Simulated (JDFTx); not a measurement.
Zr2Au(001) slab cut from bulk Zr2Au (space group I4/mmm, indices of the conventional cell, lattice of the Materials Project entry mp-2348, not re-optimised): 6 atoms in 6 planes, a 1x1 cell of 10.89 Å² (|a| = 3.300, |b| = 3.300 Å), 9.4 Å between the outermost planes, Zr outermost, slab composition Zr4Au2, cell height 25.5 Å, 6×6×1 k mesh, Fermi smearing 0.01 Ha, no spin polarisation. Whether this polymorph is the ambient one wasn't checked. Neither spin polarisation nor a larger cell was tried.

Profiles through the double layer of this slab, charged, in SCCS (g09 parameters), water, 0.5 M NaCl; PBE, GBRV ultrasoft potentials, plane waves to 20/100 Ha, JDFTx (a modified build). z is the height above the outermost atoms, φ the plane-averaged electrostatic potential energy of an electron (zero in the bulk liquid), ρ_b the bound charge of solvent and ions, s the cavity shape function (0 in the solid, 1 in the liquid).

```csv
z (Å),n (e/Å³),s,φ (eV),ρ_b (10⁻³ e/Å³)
0.99,0.1189,0.00,-2.810,0.00
1.44,0.0436,0.00,-1.716,0.00
1.90,0.0207,0.00,-0.524,-0.01
2.35,0.0095,0.00,-0.052,-0.29
2.81,0.0041,0.02,0.033,1.78
3.26,0.0017,0.38,0.022,2.04
3.72,0.0007,1.00,0.020,0.80
4.17,0.0003,1.00,0.018,0.32
4.63,0.0001,1.00,0.016,0.13
5.09,0.0000,1.00,0.015,0.06
5.54,0.0000,1.00,0.013,0.02
6.00,0.0000,1.00,0.012,0.01
6.45,0.0000,1.00,0.011,0.01
6.91,0.0000,1.00,0.010,0.00
7.36,0.0000,1.00,0.009,0.00
7.82,0.0000,1.00,0.008,0.00
```

Question: Is the electrode positively or negatively charged, and roughly by how much?

Answer: Negatively: σ = -3.6 μC/cm² per face. The liquid's bound charge is of the opposite sign overall, and far from the surface φ decays with the screening length (4.3 Å).
